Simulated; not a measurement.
## As (buckled honeycomb monolayer): a many-body input that goes wrong, and its mend

What is wrong with this input for As (buckled honeycomb monolayer)?

Calculated with an electronic-structure code; G0W0 on PBEsol, plane waves, PAW; PAW set soft_1.

## (1) The structure

The cell holds 2 atoms: 2 As. Its edges and angles: a = 3.544 Å, b = 3.544 Å, c = 26.000 Å, α = 90.0°, β = 90.0°, γ = 120.0°. Vacuum lies along c.

The structure was relaxed with PBEsol. The runs that relaxed it are not among those shown. The Coulomb interaction is cut off across the vacuum.

## (2) First try

Contents of input.yaml:

```yaml
crystal:
  lattice:
    - [3.5443329079, 0.0, 0.0]
    - [-1.7721664539, 3.0694823377, 0.0]
    - [0.0, 0.0, 26.0]
  atoms:
    - { symbol: As, position: [0.3333333333, 0.6666666667, 0.4732851741] }
    - { symbol: As, position: [0.6666666667, 0.3333333333, 0.5267148259] }
  periodic: [true, true, false]
kpoints:
  mp_grid: { grid: [1, 1, 1] }
hamiltonian:
  xc: pbesol
  pseudopotentials: { kind: paw, paw: { folder: soft_1 }, xc_functional: pbe }
scf:
  occupations: { method: fixed }
gw:
  n_empty_bands: 298
  ecut_chi: 60
  qp_bands: [v2, c2]
  qp_kpoints: band_edges
  screening: { model: contour_deformation }
```

Launch:

```bash
> dft run input.yaml --threads 4 --pin off --max-ram 17510MiB --backend cpu --events-out ev --progress --plain --runs-dir out
```

Numbers of over 12 decimals in the logs are rounded to 6 here.

Output:

```text
Engine: dft, aarch64-unknown-linux-gnu
Pseudopotentials: kind: paw
Pseudopotential: As, paw, valence charge 15, recommended cutoff 420 eV (normal), soft_1/As.paw
Functional definition: PBEsol
  exchange = pbesol_x
  correlation = pbesol_c
Crystal: 2 atoms, lattice volume = 282.861 Å³
Basis set: ecut = 420 eV, 5469 PW (Γ)
Bands: 19, of which v1, the nominal top of the filled ones, is band 15 counted from 1 (14 counted from 0)
Symmetry: 12 space group operations
Space group: P-3m1 (ITA 164), of the structure as read, at distance tolerance 6.6e-5 Å
k-points: 1
Non-local potential: As, projectors of the file, l = 0: 2, l = 1: 2, l = 2: 3, l = 3: 1
PAW form: soft (Blöchl's): semilocal exchange-correlation on the pseudo side does not see the compensation charge
PAW frozen core: As, regenerated for the run's functional, and the local potential with it (the file was generated under x = pbe(κ = 0.804, μ = 0.219515), c = pbe(β = 0.066725))
PAW one-centre angular grid: As, 590 points (default); XC on 64 Gauss nodes
Initial density: superposition of atomic densities (neutral atoms: chi_scale 0, normalization atom)
Initial wavefunctions: pseudopotential atomic-orbital guess
Functional: x = pbesol(κ = 0.804, μ = 0.123457), c = pbesol(β = 0.046)
SCF iter   1: F=—  HF=-9615.716312 eV  |F-HF|=—  |Δ(HF+E_count)|=         —  Δρ=2.35e-2  dr2=1.29e0  ethr=3.10e-3  ⟨swp⟩=7.0  Hψ=85  notcnv=0  defer=1
preconditioner: auto → none  [insulator: Δε(μ)=2.123 eV  Ē_g=8.068 eV  n_scr=14 (ndim 8)  ℏωp=7.0 eV  f_vac=0.782  ε∞_Penn≈1.7]
SCF iter   2: F=—  HF=-9615.503486 eV  |F-HF|=—  |Δ(HF+E_count)|=   2.13e-1  Δρ=1.15e-2  dr2=2.66e-1  ethr=3.10e-3  ⟨swp⟩=3.0  Hψ=36  notcnv=0  defer=1
SCF iter   3: F=—  HF=-9615.496690 eV  |F-HF|=—  |Δ(HF+E_count)|=   6.80e-3  Δρ=1.30e-3  dr2=1.14e-2  ethr=8.87e-4  ⟨swp⟩=3.0  Hψ=28  notcnv=0  defer=1
SCF iter   4: F=—  HF=-9615.492730 eV  |F-HF|=—  |Δ(HF+E_count)|=   3.96e-3  Δρ=3.58e-4  dr2=2.06e-4  ethr=3.79e-5  ⟨swp⟩=5.0  Hψ=52  notcnv=0  defer=1
SCF iter   5: F=—  HF=-9615.492904 eV  |F-HF|=—  |Δ(HF+E_count)|=   1.73e-4  Δρ=1.06e-4  dr2=1.59e-5  ethr=6.85e-7  ⟨swp⟩=3.0  Hψ=43  notcnv=0  defer=1
SCF iter   6: F=—  HF=-9615.492914 eV  |F-HF|=—  |Δ(HF+E_count)|=   1.07e-5  Δρ=2.21e-5  dr2=1.11e-6  ethr=5.28e-8  ⟨swp⟩=3.0  Hψ=39  notcnv=0  defer=1
SCF iter   7: F=-9615.492915 eV  HF=-9615.492914 eV  |F-HF|=2.31e-8  |Δ(HF+E_count)|=   2.02e-7  Δρ=3.76e-6  dr2=1.73e-8  ethr=3.33e-10  ⟨swp⟩=10.0  Hψ=112  notcnv=0
SCF 1 converged in 7 iterations: F = -9615.492915 eV  dr2 = 1.73e-8
[...]
NSCF: frozen V_eff on 1 k-points
G₀W₀ screening: q 1/1
G₀W₀ self-energy: k 1/1
NSCF: frozen V_eff on 1 k-points
NSCF: frozen V_eff on 1 k-points
[...]
SCF converged after 7 iterations
Free energy (F): -9615.492915 eV
Harris-Foulkes:  -9615.492914 eV  (|F-HF|=2.31e-8)
Internal energy: -9615.492915 eV  (E = F + TS)
E sigma→0 (E₀):  -9615.492915 eV
Fermi energy:    -7.019382 eV
--- Per-component energies (eV) ---
  E_band       = -950.643428
  E_kinetic    = 206.410465
  E_local      = -45383.137846  (includes V_loc(G=0)·N_el)
  E_nonlocal   = -781.426890
  E_hartree    = 22693.104247
  E_xc         = -138.571668
  E_vxc        = -145.617734  (∫ρ·V_xc dr)
  E_paw        = -3946.121951  (= ΣΔE_a)
  E_vpaw       = -233.079122  (= ΣTr[D̂ρ^β])
  E_aug_tail   = -0.000015  (compensation charges beyond the density's cutoff)
  E_ewald      = 17732.317884
  E_core_change = 1.932860  (= ΣΔE_core)
  E_smearing   = -0.000000  (= −TS)
  E_closure    = 0.000000  (closes the sum)
  Σ components = -9615.492915   (vs F -9615.492915, Δ=0.00e0)
--- Band table (eV) ---
  k-point 0: bands = [... 11 lower, -14.1193, -7.3930, -7.0194, -7.0194, -4.8383, -3.5140, -3.5140, -1.0285]
--- G₀W₀: contour deformation, 6 samples at zero and on the imaginary axis and 1 off it, 1 q-point, 298 empty bands' worth ---
  eigenvalues of the whole cell's RPA ε∞ on this k-mesh (on a slab, of 1 + 4πα/V) = 1.1641, 20.7301, 20.7301; static W/v taken at q = 0 is 0.199738
  bands read: the sum over 313 bands ends inside a degenerate multiplet in 1 slot, whose members it reads at an even weight; the widest, k=0: bands 313 to 314 (counted from 1) at 1/2 each
  gw.qp_kpoints: band_edges: 1 of 1 stored k-point solved, in 1 pass; an edge of the gap read off the rows below is read off those points alone
    ik  band        ε_KS         Σx   Σc(E_QP)       V_xc       Z   E_QP_lin       E_QP  E_QP is
     0    14     -7.0194   -17.8835     3.6835   -15.3813  0.7332    -5.8516    -5.8381  root
     0    15     -7.0194   -17.8835     3.6835   -15.3813  0.7332    -5.8516    -5.8381  root
     0    16     -4.8383    -8.5107    -6.3648   -14.2733  0.7340    -5.4360    -5.4405  root
     0    17     -3.5140    -8.9407    -5.9926   -14.2202  0.7363    -4.2209    -4.2270  root
```

Elapsed: 4.9 s, on 4 threads of Arm Neoverse V1, shared host; peak memory 0.58 GiB; 14 s of CPU time.

**What went wrong?**

The run ended normally, though the input holds a fault or crude settings.

The fault: one k-point. One point can't sample the density or the screening of a small cell, and the band edges may lie elsewhere in the zone.

It printed a gap of 0.40 eV, which is an artefact of the settings.

## (3) A better input

G0W0 replaces the xc potential by the self-energy, built once from these orbitals. Only a window of levels is corrected, while the sums run over the empty bands that the input names. This step takes PAW set soft_1 files.

Edit input.yaml of step 2 so:

```diff
@@ -10,3 +10,3 @@
 kpoints:
-  mp_grid: { grid: [1, 1, 1] }
+  mp_grid: { grid: [3, 3, 1] }
 hamiltonian:
@@ -17,4 +17,4 @@
 gw:
-  n_empty_bands: 298
-  ecut_chi: 60
+  n_empty_bands: 254
+  ecut_chi: 54.0
   qp_bands: [v2, c2]
```

Output:

```text
[...]
Crystal: 2 atoms, lattice volume = 282.861 Å³
Basis set: ecut = 420 eV, 5469 PW (Γ)
Bands: 19, of which v1, the nominal top of the filled ones, is band 15 counted from 1 (14 counted from 0)
[... 1 set-up line left out ...]
[...]
k-points: 3 of 9
[...]
iter 1 solved again at ethr=1.37e-3 eV; its pass at ethr=3.10e-3 eV (dr2=4.10e-1 eV) is discarded
[...]
SCF iter   6: F=-9625.298783 eV  HF=-9625.298783 eV  |F-HF|=9.50e-9  |Δ(HF+E_count)|=   5.03e-7  Δρ=3.61e-6  dr2=2.22e-8  ethr=3.33e-10  ⟨swp⟩=10.7  Hψ=380  notcnv=0
SCF 1 converged in 6 iterations: F = -9625.298783 eV  dr2 = 2.22e-8
[...]
NSCF: frozen V_eff on 3 k-points
G₀W₀ screening: q 1/3
[... further progress lines ...]
[...]
SCF converged after 6 iterations
Free energy (F): -9625.298783 eV
[...]
Internal energy: -9625.298783 eV  (E = F + TS)
E sigma→0 (E₀):  -9625.298783 eV
[...]
0    14     -5.0045   -17.1461     1.8585   -15.2395  0.7203    -5.0526    -5.0525  root
     0    15     -5.0045   -17.1461     1.8585   -15.2395  0.7203    -5.0526    -5.0525  root
     0    16     -2.9723    -9.1957    -4.2065   -14.0608  0.7284    -2.2961    -2.3136  root
     0    17     -1.4785    -9.7450    -4.0702   -14.3906  0.6998    -0.8963    -0.9032  root
     1    14     -6.6558   -16.7861     2.2781   -14.3906  0.6992    -6.7739    -6.7732  root
     1    15     -5.9397   -15.3741     1.8044   -13.4313  0.7084    -6.0788    -6.0781  root
     1    16     -3.5705    -7.8171    -3.6401   -11.8227  0.7307    -3.2010    -3.2050  root
     1    17     -1.3082    -7.0220    -4.1543   -11.5015  0.7051    -0.9825    -0.9830  root
     2    14     -7.2082   -15.8785     2.3537   -13.3786  0.6639    -7.3546    -7.3543  root
     2    15     -7.2082   -15.8785     2.3537   -13.3786  0.6639    -7.3546    -7.3543  root
     2    16     -3.2602    -7.3288    -3.5578   -11.2027  0.7265    -2.9411    -2.9441  root
     2    17     -0.5191    -7.6513    -4.0872   -12.1958  0.8140    -0.0281    -0.0618  root
[key lines of the parts left out:]
Fermi energy:    -5.004514 eV
```

The job ended after 10 s (4 threads; peak memory 1 GiB; 37 s of CPU time).

This step gave:

| Item | Value |
| --- | --- |
| bands summed | 269 |
| plane waves in the screening matrix | 259 |
| q-points in the mesh | 9 |
| G0W0 gap on the mesh | 1.848 eV |
| k of the valence top | 0, 0, 0 |
| k of the conduction bottom | 0, 0.3333, 0 |
| starting gap on the mesh | 1.434 eV |
| Z at the valence top | 0.7203 |
| Z at the conduction bottom | 0.7307 |
| least direct G0W0 gap on the computed points | 2.739 eV |

The gap on the mesh goes from 1.43 eV to 1.85 eV, a correction of +0.41 eV. Between the two edge states, bare exchange in place of the xc potential would open the gap by 5.91 eV, and correlation takes back 5.50 eV.

## (4) Outcome

- first try: converged after 4.9 s
- better run: G0W0 gap on the mesh 1.85 eV (3×3×1 mesh, 254 empty bands, screening to 54 eV, PAW set soft_1 files)

The second run differs in: mesh, empty bands and screening cutoff (eV). Bands and cutoff are finite, so the gap is not at the basis limit. The miss can reach some tenths of an eV and take either sign; the mesh is an error of its own. Mesh or cutoff lie under what a gap needs, so these runs test behaviour and cost; their gaps are not to be quoted. The mesh in the plane is coarse for a sheet; gap and any exciton binding can still move on denser ones. The many-body steps are scalar-relativistic: spin-orbit coupling is not in them.

[Paths, hosts, dates, memory and timing lines, banners, echoed tables and standing remarks are left out of the program output.]

[Logs are printed without paths, hosts, clocks, repeated set-up lines and the standing remarks that a program may print on its own settings, such as how far it seeks lower states.]

[Runs of the session that timed out or met a known fault of the program may be left out.]

[Cells called generated may have been cut or substituted from an entry of the Crystallography Open Database or the Materials Project.]

[Hosts, paths, dates, database ids (printed as entryN), source tags and the programs' standing remarks are cut or masked in the printed files.]
